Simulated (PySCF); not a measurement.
Gas-phase reaction: SnH3Cl + SnHCl → 2 SnH2 + Cl2

Computed with PySCF and rigid-rotor harmonic-oscillator thermochemistry at 1 bar. † marks an energy on the PBE0/def2-TZVP geometry and frequencies; other levels use their own. MP2 freezes the core. All species are closed-shell singlets. B3LYP is the form with VWN-RPA correlation. Sn: scalar-relativistic def2 core potential, no spin-orbit coupling. SnH3Cl, SnHCl, SnH2: computed as isolated molecules; such fragments, hydroxides, amides, oligomers or adducts are transient or little studied in the gas. MP2 isn't extrapolated to the basis-set limit; its ΔH°(298 K) is 497.3 kJ in def2-SVP and 490.5 kJ in def2-TZVPP. The harmonic model lacks anharmonicity and excited electronic states, which grow with temperature; levels with a mode under 35 cm⁻¹ are left out.

| level | ΔE electronic, kJ | ΔH°(298 K), kJ | ΔS°(298 K), J/K | ΔG°(1800 K), kJ |
|---|---|---|---|---|
| B3LYP/def2-TZVP† | 455 | 442 | 132 | 215 |
| BLYP/def2-TZVP† | 432 | 420 | 132 | 193 |
| M06-2X/def2-TZVP† | 499 | 486 | 132 | 259 |
| MP2/def2-SVP† | 510 | 497 | 132 | 270 |
| MP2/def2-TZVPP† | 503 | 490 | 132 | 263 |
| PBE0/def2-SVP† | 491 | 479 | 132 | 252 |
| PBE0/def2-TZVP | 479 | 467 | 132 | 239 |
| r2SCAN/def2-TZVP† | 496 | 484 | 132 | 257 |
ΔH° is lowest at BLYP/def2-TZVP† and highest at MP2/def2-SVP†. No reference value is set beside these.
